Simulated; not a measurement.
Worked example: self-consistent single point of Zr (P1, 4 atoms in the cell) in the unnamed code.

Method: PBE, PAW files (plane waves; the unnamed code).

The change in words: lattice scaled by 1.03; basis.ecutwfc: 420 eV → 250 eV. Reference geometry:
```yaml
crystal:
  lattice:
    - [3.21942, 0.00000, 0.00000]
    - [-1.60971, 2.78810, 0.00000]
    - [0.00000, 0.00000, 10.35851]
  atoms:
    - { symbol: Zr, position: [0.99106, 0.99741, 0.99303] }
    - { symbol: Zr, position: [0.99550, 0.01125, 0.51003] }
    - { symbol: Zr, position: [0.35592, 0.67619, 0.24990] }
    - { symbol: Zr, position: [0.65751, 0.31516, 0.74704] }
```

Reference input (self-consistent single point, DFT, PBE, plane waves, PAW files): basis.ecutwfc = 420 eV; kpoints.mp_grid.grid = 11 11 3; hamiltonian.xc = pbe; hamiltonian.pseudopotentials = {kind: paw} (an earlier, softer set of the program's PAW files); scf.occupations.method = cold; scf.occupations.width = 0.1 eV. This run's input differs from it in these lines:

Input for the unnamed code:
```diff
@@ -2,5 +2,5 @@
   lattice:
-    - [3.21942200, 0.00000000, 0.00000000]
-    - [-1.60971100, 2.78810200, 0.00000000]
-    - [0.00000000, 0.00000000, 10.35851300]
+    - [3.31600500, 0.00000000, 0.00000000]
+    - [-1.65800200, 2.87174500, 0.00000000]
+    - [0.00000000, 0.00000000, 10.66926800]
   atoms:
@@ -11,3 +11,3 @@
 basis:
-  ecutwfc: 420.0
+  ecutwfc: 250.0
 kpoints:
```

The program printed (abridged):

```
SCF iter   1: F=—  HF=-16735.088155 eV  |F-HF|=—  |Δ(HF+E_count)|=         —  Δρ=3.03e-2  dr2=2.94e0  ethr=3.10e-3  ⟨swp⟩=4.3  Hψ=18102  notcnv=0
all-band conjugate gradients solve this SCF's bands
preconditioner: auto → Kerker (q_TF=auto, 2.408 Å⁻¹)
SCF iter   2: F=—  HF=-16734.737764 eV  |F-HF|=—  |Δ(HF+E_count)|=   3.50e-1  S|Δr|=    0.00e0  Δρ=1.75e-2  dr2=4.71e-1  ethr=3.10e-3  ⟨swp⟩=2.0  Hψ=7489  notcnv=0  defer=35
   [... lines left out ...]
SCF iter   7: F=—  HF=-16734.626939 eV  |F-HF|=—  |Δ(HF+E_count)|=   2.12e-6  S|Δr|=    0.00e0  Δρ=3.06e-5  dr2=4.81e-6  ethr=1.00e-7  ⟨swp⟩=1.3  Hψ=5374  notcnv=0  defer=35
SCF iter   8: F=—  HF=-16734.626939 eV  |F-HF|=—  |Δ(HF+E_count)|=   1.58e-7  S|Δr|=    0.00e0  Δρ=1.46e-5  dr2=1.04e-6  ethr=1.00e-8  ⟨swp⟩=2.0  Hψ=6215  notcnv=0  defer=35
SCF iter   9: F=-16734.626939 eV  HF=-16734.626939 eV  |F-HF|=8.96e-8  |Δ(HF+E_count)|=   6.27e-8  S|Δr|=    0.00e0  Δρ=3.03e-6  dr2=9.51e-8  ethr=2.08e-10  ⟨swp⟩=4.1  Hψ=18013  notcnv=0
SCF 1 converged in 9 iterations: F = -16734.626939 eV  dr2 = 9.51e-8
Stability not checked (fill_not_monotonic)
Free energy (F): -16734.626939 eV
Internal energy: -16734.621394 eV  (E = F + TS)
E sigma→0 (E₀):  -16734.625090 eV
Entropy (-TS):   -0.005545 eV (-1.386 meV/atom)
Fermi energy:    12.557775 eV
--- Forces (eV/Å), atoms counted from 1 ---
  atom   1  Zr     0.03265509     0.00107109     0.24803153
  atom   2  Zr     0.03630324    -0.04040157    -0.41706787
  atom   3  Zr    -0.04386550    -0.01387030    -0.02450190
  atom   4  Zr    -0.02509284     0.05320108     0.19353795
--- Stress (GPa, compression-positive) ---
       -6.193605       0.082216      -0.043032
        0.082216      -6.681692       0.066271
       -0.043032       0.066271      -6.141065
  P = ⅓ Tr σ = -6.3388 GPa (-63.388 kbar)
  The stress holds the Pulay correction. Without it, at fixed plane waves, as pw.x and ABINIT print it: P = -11.5346 GPa
```

The run converged in 9 iterations. Against the reference run the free energy rises by 145 meV/atom, the pressure goes from 0.87 to -6.34 GPa and the largest force goes from 0.628 to 0.421 eV/Å.

The starting cell was generated: these elements placed on a structure prototype, without a prior relaxation; it need not be a known phase or ordering of this composition. Its atoms were displaced at random from the sites of space group no. 194. For this run, on top of that: lattice scaled by 1.03. The unnamed code's pressure includes its estimate of the finite-basis (Pulay) stress. Without the estimate this run gives -11.53 GPa. The cutoff lies below the one recommended for these files.
